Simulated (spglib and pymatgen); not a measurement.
## Cu3AsS4 in Pmn2₁

Space group Pmn2₁ (No. 31); a = 7.365 Å, b = 6.398 Å, c = 6.121 Å, α = β = γ = 90.00°

```tsv
atom	site	symmetry	x	y	z
Cu	2a	m..	0.0000	0.1604	0.4960
Cu	4b	1	0.2500	0.6706	0.4925
As	2a	m..	0.5000	0.1697	0.4985
S	4b	1	0.2489	0.6631	0.1222
S	2a	m..	0.0000	0.1581	0.1240
S	2a	m..	0.5000	0.1724	0.1321
```

**Question.** What layers does a cut along (100) meet, and what is the surface unit cell?

**Answer.** Surface mesh 6.121 Å × 6.398 Å, angle 90.0°, area 39.16 Å². The stacking repeats (up to a lateral shift) every 7.365 Å. Layers (atoms within 0.1 Å grouped), per mesh:

```csv
layer,height (Å),atoms,gap to next (Å)
1,0.00,As Cu S2,1.84
2,1.84,S2 Cu2,1.84
3,3.68,As Cu S2,1.84
4,5.52,S2 Cu2,1.84
```

Structure: Materials Project mp-3345, relaxed with DFT. Analysis: spglib and pymatgen, 0.01 Å.
